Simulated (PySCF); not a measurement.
C4H8O2, charge +2, triplet (typed; the unrestricted solution is spin-contaminated), geometry from GFN2-xTB of the parent state (a state made from the parent by changing its charge; the spin is typed, not shown lowest); MP2/def2-SV(P) in PySCF.

The PySCF input:
```python
from pyscf import gto, scf, mp

mol = gto.M(
    atom='''
C     1.974600   -0.424022    0.199213
C     1.321059    0.812733   -0.376835
O     0.003910    0.563554   -0.796300
C    -0.818625    0.080950    0.244944
C    -2.253226   -0.065979   -0.222246
O    -0.364432   -0.896794    1.012219
H     1.130973   -0.861491    0.842937
H     2.193064   -1.177561   -0.552154
H     2.832668   -0.212979    0.827215
H     1.332613    1.629359    0.362298
H     1.839076    1.153726   -1.281358
H    -2.892294   -0.194433    0.646892
H    -2.375154   -0.930857   -0.882064
H    -2.519625    0.838062   -0.761575
''',
    basis='def2-sv(p)',
    charge=2,
    spin=2,
    verbose=5,
)

mf = scf.UHF(mol)
mf.kernel()

pt = mp.MP2(mf)
pt.kernel()
print('E(MP2) = %.10f' % pt.e_tot)
```

Output, abridged:

```
PySCF version 2.14.0

[INPUT] verbose = 5
[INPUT] max_memory = 4000
[INPUT] num. atoms = 14
[INPUT] num. electrons = 46
[INPUT] charge = 2
[INPUT] spin (= nelec alpha-beta = 2S) = 2
[INPUT] symmetry False subgroup None
[INPUT] Mole.unit = angstrom
[INPUT] Symbol           X                Y                Z      unit          X                Y                Z       unit  Magmom
[...]
[INPUT] ---------------- BASIS SET ----------------
[INPUT] l, kappa, [nprim/nctr], expnt,             c_1 c_2 ...
[INPUT] H
[...]
                                1.9622572         0.13796524
                                0.44453796        0.47831935
[...]
[INPUT] O
[...]
                                340.87010191      -0.03989003923
                                77.363135167      -0.17853911985
                                21.47964494       -0.46427684959
                                6.6589433124      -0.44309745172
[...]
                                3.863550544       0.23094120765
                                1.0480920883      0.51375311064
[...]
[INPUT] C
[...]
                                186.29004992      0.040638409211
                                42.251176346      0.18025593888
                                11.676557932      0.46315121755
                                3.5930506482      0.44087173314
[...]
                                2.0103545142      0.21117025112
                                0.54771004707     0.51328172114
[...]
nuclear repulsion = 248.959780954452
number of shells = 52
number of NR pGTOs = 176
number of NR cGTOs = 100
basis = def2-sv(p)
ecp = {}

******** <class 'pyscf.scf.uhf.UHF'> ********
method = UHF
initial guess = minao
damping factor = 0
level_shift factor = 0
DIIS = <class 'pyscf.scf.diis.CDIIS'>
diis_start_cycle = 1
diis_space = 8
diis_damp = 0
SCF conv_tol = 1e-09
SCF conv_tol_grad = None
SCF max_cycles = 50
direct_scf = True
direct_scf_tol = 1e-13
number electrons alpha = 24  beta = 22
Set gradient conv threshold to 3.16228e-05
E1 = -907.4571446353275  E2 = 352.1191552238015  Ecoul = 392.1681254896324  Exc = -40.04897026583092
init E= -306.378208457073
cond(S) = 2048.9581885340344

  alpha mo_energy =
[-20.75708918 -20.74614636 -11.31334249 -11.31028559 -11.30633104
 -11.28693195  -1.81939965  -1.54801067  -1.35141328  -1.2174756
  -0.98222663  -0.80699616  -0.68846572  -0.65501954  -0.60684045
  -0.52818379  -0.51077216  -0.4892812   -0.47116541  -0.45334426
  -0.43730485  -0.39440104  -0.34599652  -0.27356303  -0.02915443
   0.1457367    0.15195018   0.18497569   0.19853158   0.20134414
   0.22671897   0.2331821    0.25576404   0.29367008   0.31750885
   0.35468809   0.37056014   0.4109788    0.55708696   0.58044555
   0.58790387   0.62144853   0.63989897   0.64371688   0.65884311
   0.70458911   0.74614422   0.76998237   0.79450994   0.8079176
   0.82958352   0.84240007   0.86116973   0.86747277   0.88569171
   0.88945639   0.90088329   0.90164608   0.9392506    1.02506199
   1.07230442   1.19135152   1.23774071   1.2658915    1.30475326
   1.3434634    1.51585605   1.55785848   1.56508049   1.65643704
   1.69948593   1.8403779    1.89204697   1.9215974    2.06230133
   2.08323534   2.10319688   2.12694438   2.18877951   2.22392558
   2.32624039   2.35595879   2.36563367   2.40015352   2.43626756
   2.49035853   2.50251171   2.55458341   2.74413251   2.78242998
   2.88189441   2.96200608   3.04529922   3.18330538   3.23855136
   3.27119918   3.3994266    3.59979412   3.77039768   3.79713639]
  beta  mo_energy =
[-20.75708918 -20.74614636 -11.31334249 -11.31028559 -11.30633104
 -11.28693195  -1.81939965  -1.54801067  -1.35141328  -1.2174756
  -0.98222663  -0.80699616  -0.68846572  -0.65501954  -0.60684045
  -0.52818379  -0.51077216  -0.4892812   -0.47116541  -0.45334426
  -0.43730485  -0.39440104  -0.34599652  -0.27356303  -0.02915443
   0.1457367    0.15195018   0.18497569   0.19853158   0.20134414
   0.22671897   0.2331821    0.25576404   0.29367008   0.31750885
   0.35468809   0.37056014   0.4109788    0.55708696   0.58044555
   0.58790387   0.62144853   0.63989897   0.64371688   0.65884311
   0.70458911   0.74614422   0.76998237   0.79450994   0.8079176
   0.82958352   0.84240007   0.86116973   0.86747277   0.88569171
   0.88945639   0.90088329   0.90164608   0.9392506    1.02506199
   1.07230442   1.19135152   1.23774071   1.2658915    1.30475326
   1.3434634    1.51585605   1.55785848   1.56508049   1.65643704
   1.69948593   1.8403779    1.89204697   1.9215974    2.06230133
   2.08323534   2.10319688   2.12694438   2.18877951   2.22392558
   2.32624039   2.35595879   2.36563367   2.40015352   2.43626756
   2.49035853   2.50251171   2.55458341   2.74413251   2.78242998
   2.88189441   2.96200608   3.04529922   3.18330538   3.23855136
   3.27119918   3.3994266    3.59979412   3.77039768   3.79713639]
multiplicity <S^2> = 2  2S+1 = 3
E1 = -881.3890743007987  E2 = 328.21941518006  Ecoul = 366.9497687327119  Exc = -38.73035355265188
cycle= 1 E= -304.209878166286  delta_E= 2.17  |g|= 0.743  |ddm|= 2.44
  alpha mo_energy =
[-21.33696631 -20.92903839 -12.31814708 -12.16968593 -11.95758683
 -11.75185067  -2.14651141  -1.88276324  -1.73543566  -1.57302807
  -1.50030224  -1.41295465  -1.31869558  -1.31717873  -1.23625129
  -1.18668047  -1.17360134  -1.12876759  -1.10306834  -1.07531321
  -1.04183181  -0.99447643  -0.95574505  -0.9250862   -0.52698654
  -0.32721374  -0.27467659  -0.24713069  -0.21766907  -0.2016827
  -0.15548623  -0.13982061  -0.13142942  -0.1134453   -0.09982096
  -0.07327381  -0.05825101  -0.03559234   0.02819086   0.05852648
   0.06584654   0.10572923   0.14068623   0.17313474   0.20394552
   0.23527562   0.25336265   0.28801437   0.28936337   0.32489762
   0.33884512   0.35019811   0.38678676   0.40020612   0.426385
   0.45130691   0.52613946   0.54204039   0.56089314   0.60437245
   0.62835228   0.71237788   0.76921381   0.83185433   0.89506083
   0.9460285    0.99332512   1.01210157   1.0818533    1.08661126
[...]
  2.52118273e+00  2.67497459e+00  2.73387145e+00  2.75094977e+00
  2.88714740e+00  3.10041140e+00  3.27473099e+00  3.30677209e+00]
  beta  mo_energy =
[-2.12136498e+01 -2.11867823e+01 -1.19113088e+01 -1.17416790e+01
 -1.16725331e+01 -1.16259259e+01 -1.94487145e+00 -1.81708374e+00
 -1.50950994e+00 -1.39643327e+00 -1.33351501e+00 -1.26703965e+00
 -1.17635036e+00 -1.15790872e+00 -1.07729257e+00 -1.05243421e+00
 -1.01586281e+00 -9.90871441e-01 -9.65607359e-01 -9.51633525e-01
 -9.26796209e-01 -9.11365617e-01 -5.05962265e-01 -4.83100241e-01
 -3.74422248e-01 -1.69505509e-01 -1.41848908e-01 -1.26146461e-01
 -1.15387598e-01 -9.46613269e-02 -8.29103763e-02 -6.44693470e-02
 -5.40644807e-02 -4.62156578e-02 -2.88010242e-02 -9.12570228e-03
  1.04770575e-03  5.81653270e-02  1.43134625e-01  1.79689208e-01
  1.96957170e-01  2.24241252e-01  2.56182575e-01  2.70308096e-01
  2.94799916e-01  3.15586961e-01  3.41423971e-01  3.91173226e-01
  4.32704142e-01  4.55842300e-01  4.89493380e-01  5.07645520e-01
  5.20144730e-01  5.36188111e-01  5.54726328e-01  5.58626213e-01
  5.73880902e-01  5.93351182e-01  6.06573633e-01  6.81650860e-01
  7.01598221e-01  8.00898622e-01  8.58977529e-01  8.89609762e-01
  9.04623593e-01  9.54540222e-01  1.10148744e+00  1.12271998e+00
  1.15504848e+00  1.22241961e+00  1.26387863e+00  1.41087857e+00
  1.43575337e+00  1.50708581e+00  1.59032399e+00  1.63440641e+00
  1.67013498e+00  1.72279612e+00  1.78329122e+00  1.82958637e+00
  1.89021578e+00  1.94232856e+00  1.95548824e+00  2.03138328e+00
  2.07069149e+00  2.11428524e+00  2.11613283e+00  2.16686537e+00
  2.34112875e+00  2.39392577e+00  2.48252286e+00  2.56653097e+00
  2.60193492e+00  2.74279462e+00  2.79856035e+00  2.82862510e+00
  2.95240958e+00  3.14614970e+00  3.31184438e+00  3.33744150e+00]
multiplicity <S^2> = 2.4432612  2S+1 = 3.2822317
E1 = -886.0830691981529  E2 = 332.5220309456224  Ecoul = 371.80279273966323  Exc = -39.280761794040814
cycle= 32 E= -304.601257298078  delta_E= -5.79e-10  |g|= 6.05e-06  |ddm|= 5.48e-05
  alpha mo_energy =
[-2.12576824e+01 -2.12536054e+01 -1.18881065e+01 -1.17389799e+01
 -1.16865237e+01 -1.16283180e+01 -2.05790379e+00 -1.98844213e+00
 -1.53513220e+00 -1.43815687e+00 -1.38416713e+00 -1.31546748e+00
 -1.29976828e+00 -1.24856551e+00 -1.21917785e+00 -1.18983223e+00
 -1.16733447e+00 -1.05951432e+00 -1.02840798e+00 -9.99704569e-01
 -9.71506203e-01 -9.52269656e-01 -9.49101047e-01 -9.34888709e-01
 -3.71678685e-01 -1.75172280e-01 -1.51119482e-01 -1.30751134e-01
 -1.18828086e-01 -1.02453488e-01 -9.25385881e-02 -7.03207212e-02
 -6.06804449e-02 -5.53664433e-02 -3.79587569e-02 -1.37138622e-02
 -4.37045246e-03  1.76780376e-02  1.52901742e-01  1.71114718e-01
  1.84092756e-01  2.41736527e-01  2.52817628e-01  2.66920090e-01
  2.91973716e-01  3.06447659e-01  3.25366499e-01  3.99686697e-01
  4.11897685e-01  4.42503271e-01  4.75741205e-01  4.87374235e-01
  5.05680148e-01  5.30086051e-01  5.39912703e-01  5.53586489e-01
  5.64599328e-01  5.90793841e-01  6.03082233e-01  6.71833407e-01
  6.80138573e-01  7.47417905e-01  8.04043654e-01  8.25395074e-01
  8.50676063e-01  9.00206251e-01  1.05547749e+00  1.09018713e+00
  1.10720977e+00  1.19594087e+00  1.25490773e+00  1.38859151e+00
  1.42329174e+00  1.49213389e+00  1.60967125e+00  1.63585034e+00
  1.66025399e+00  1.70809528e+00  1.76745763e+00  1.80817609e+00
  1.88724216e+00  1.93120722e+00  1.94366810e+00  2.01807481e+00
  2.03456253e+00  2.10270276e+00  2.10889589e+00  2.15540244e+00
  2.31399242e+00  2.33736825e+00  2.37038376e+00  2.44091682e+00
  2.52118236e+00  2.67497451e+00  2.73387099e+00  2.75094967e+00
  2.88714697e+00  3.10041112e+00  3.27473039e+00  3.30677194e+00]
  beta  mo_energy =
[-2.12136506e+01 -2.11867847e+01 -1.19113082e+01 -1.17416764e+01
 -1.16725311e+01 -1.16259265e+01 -1.94487135e+00 -1.81708415e+00
 -1.50950949e+00 -1.39643298e+00 -1.33351475e+00 -1.26704010e+00
 -1.17635081e+00 -1.15790825e+00 -1.07729230e+00 -1.05243398e+00
 -1.01586285e+00 -9.90870736e-01 -9.65606948e-01 -9.51633346e-01
 -9.26795558e-01 -9.11365917e-01 -5.05961748e-01 -4.83100702e-01
 -3.74422757e-01 -1.69505118e-01 -1.41848618e-01 -1.26146074e-01
 -1.15387710e-01 -9.46610752e-02 -8.29103118e-02 -6.44692530e-02
 -5.40644712e-02 -4.62155689e-02 -2.88007523e-02 -9.12563289e-03
  1.04787732e-03  5.81653401e-02  1.43134761e-01  1.79689539e-01
  1.96957627e-01  2.24241319e-01  2.56182916e-01  2.70308327e-01
  2.94799734e-01  3.15586998e-01  3.41423991e-01  3.91173309e-01
  4.32704924e-01  4.55842651e-01  4.89494195e-01  5.07646253e-01
  5.20145337e-01  5.36188711e-01  5.54726546e-01  5.58626544e-01
  5.73881430e-01  5.93351067e-01  6.06573387e-01  6.81650820e-01
  7.01598367e-01  8.00898578e-01  8.58977055e-01  8.89609491e-01
  9.04623370e-01  9.54540223e-01  1.10148750e+00  1.12271999e+00
  1.15504813e+00  1.22241937e+00  1.26387912e+00  1.41087877e+00
  1.43575350e+00  1.50708642e+00  1.59032396e+00  1.63440634e+00
  1.67013476e+00  1.72279710e+00  1.78329220e+00  1.82958738e+00
  1.89021570e+00  1.94232873e+00  1.95548919e+00  2.03138372e+00
  2.07069204e+00  2.11428524e+00  2.11613270e+00  2.16686644e+00
  2.34112857e+00  2.39392674e+00  2.48252210e+00  2.56653023e+00
  2.60193455e+00  2.74279454e+00  2.79856025e+00  2.82862485e+00
  2.95240903e+00  3.14614962e+00  3.31184420e+00  3.33744090e+00]
multiplicity <S^2> = 2.4432618  2S+1 = 3.2822321
E1 = -886.0830677761683  E2 = 332.5220295235634  Ecoul = 371.8027920406648  Exc = -39.28076251710144
Extra cycle  E= -304.601257298152  delta_E= -7.45e-11  |g|= 4.74e-06  |ddm|= 9.69e-06
converged SCF energy = -304.601257298152  <S^2> = 2.4432618  2S+1 = 3.2822321

******** <class 'pyscf.mp.ump2.UMP2'> ********
nocc = (np.int64(24), np.int64(22)), nmo = (100, 100)
transform (ia|jb) incore
E(UMP2) = -305.409990986165  E_corr = -0.80873368801291
E(SCS-UMP2) = -305.387616088129  E_corr = -0.78635878997614
E_corr(same-spin) = -0.212448041122329
E_corr(oppo-spin) = -0.596285646890581
E(MP2) = -305.4099909862
```
